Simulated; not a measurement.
Be, cell Be180, first heated far above this temperature, then brought to it [in the run: it was liquid; mean temperature 1716 K (target 1680 K); density 1.59 g/cm³, volume +16 % from the start crystal's; mean pressure 0.5 GPa against a target of 0; one k-point, which a denser mesh shifts by 0.0 GPa in pressure and 0.03 eV/Å in forces]. 

Task: Sketch as numbers the mass-weighted velocity spectrum (vibrational or phonon density of states, unit area over THz) that the program with PBE gives.

Result: 
| f (THz) | total |
|---|---|
| 0.6 | 0.018 |
| 2.1 | 0.022 |
| 3.6 | 0.030 |
| 5.1 | 0.038 |
| 6.6 | 0.045 |
| 8.1 | 0.052 |
| 9.6 | 0.059 |
| 11.1 | 0.063 |
| 12.6 | 0.061 |
| 14.1 | 0.059 |
| 15.6 | 0.054 |
| 17.1 | 0.047 |
| 18.6 | 0.037 |
| 20.1 | 0.026 |
| 21.6 | 0.018 |
| 23.1 | 0.012 |
| 24.6 | 0.008 |
| 26.1 | 0.005 |
| 27.6 | 0.004 |
| 29.1 | 0.003 |
| 30.7 | 0.002 |
| 32.2 | 0.001 |
| 33.7 | 0.001 |
| 35.2 | 0.001 |
| 36.7 | 0.001 |
Each row is the mean over a bin 1.5 THz wide; the run resolves 0.5 THz.
